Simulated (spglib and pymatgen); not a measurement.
Space group P-62m (No. 189); a = 8.622 Å, b = 8.622 Å, c = 4.009 Å, α = 90.00°, β = 90.00°, γ = 120.00°

```
atom  site  symmetry       x       y       z
----  ----  --------  ------  ------  ------
Lu      2d      -6..  0.3333  0.6667  0.5000
Lu      1a      -62m  0.0000  0.0000  0.0000
Ga      3f       m2m  0.0000  0.5191  0.0000
Ga      3g       m2m  0.7303  0.7303  0.5000
Ni      6j       m..  0.1739  0.3734  0.0000
Ni      3g       m2m  0.2936  0.2936  0.5000
```

### Question
List all atoms of the conventional cell.

### Answer
18 atoms, in fractional coordinates:

| atom | x | y | z |
|---|---|---|---|
| Lu | 0.3333 | 0.6667 | 0.5000 |
| Lu | 0.6667 | 0.3333 | 0.5000 |
| Lu | 0.0000 | 0.0000 | 0.0000 |
| Ga | 0.0000 | 0.5191 | 0.0000 |
| Ga | 0.4809 | 0.4809 | 0.0000 |
| Ga | 0.5191 | 0.0000 | 0.0000 |
| Ga | 0.0000 | 0.2697 | 0.5000 |
| Ga | 0.2697 | 0.0000 | 0.5000 |
| Ga | 0.7303 | 0.7303 | 0.5000 |
| Ni | 0.1739 | 0.3734 | 0.0000 |
| Ni | 0.1995 | 0.8261 | 0.0000 |
| Ni | 0.3734 | 0.1739 | 0.0000 |
| Ni | 0.6266 | 0.8005 | 0.0000 |
| Ni | 0.8005 | 0.6266 | 0.0000 |
| Ni | 0.8261 | 0.1995 | 0.0000 |
| Ni | 0.0000 | 0.7064 | 0.5000 |
| Ni | 0.2936 | 0.2936 | 0.5000 |
| Ni | 0.7064 | 0.0000 | 0.5000 |

Coordinates from mp-1222813 of the Materials Project (computed, not measured). (spglib and pymatgen; tolerance 0.01 Å.)
